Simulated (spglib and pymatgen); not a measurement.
Space group P6/mmm (No. 191); a = 5.347 Å, b = 5.347 Å, c = 9.231 Å, α = 90.00°, β = 90.00°, γ = 120.00°

| atom | site | symmetry | x | y | z |
|---|---|---|---|---|---|
| K | 1b | 6/mmm | 0.0000 | 0.0000 | 0.5000 |
| As | 4h | 3m. | 0.3333 | 0.6667 | 0.2078 |
| Br | 1a | 6/mmm | 0.0000 | 0.0000 | 0.0000 |
| O | 6i | 2mm | 0.5000 | 0.5000 | 0.3159 |

**Question.** Decompose the zone-centre vibrations into irreducible representations and say which are IR or Raman active.

**Answer.** Point group 6/mmm, 12 atoms in the primitive cell, 36 modes. Γ = 2A1g + 2B1g + B2g + 3E1g + 2E2g + 4A2u + B1u + 2B2u + 5E1u + 2E2u. Acoustic: A2u + E1u. IR active: 3A2u + 4E1u. Raman active: 2A1g + 3E1g + 2E2g. Silent: 2B1g + B2g + B1u + 2B2u + 2E2u. (Labels as in phonopy's character tables, standard setting.)

Structure: Materials Project mp-23083, relaxed with DFT. By spglib and pymatgen, symprec 0.01 Å.
